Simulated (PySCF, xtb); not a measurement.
Al2(mu-Cl)2(H)4 (Al2Cl2H4), SMILES [AlH2][Cl].[AlH2][Cl] (of the two monomers; the molecule is their bridged dimer), neutral, multiplicity 1.

GFN2-xTB (xtb 6.7.1) at its own geometry gives an orbital gap of 6.02 eV and a dipole moment of 0.00 D.

Geometry: PBE0-D3(BJ)/def2-SVP. The isomer is the one that the SMILES or the coordinates give; other isomers of the formula were not compared.

Question: What does PySCF with M06-2X/def2-TZVP give? (An estimate is asked for; the answer gives what the named calculation found.)

Answer: gap 9.29 eV (levels -9.59 and -0.30 eV), dipole 0.00 D.
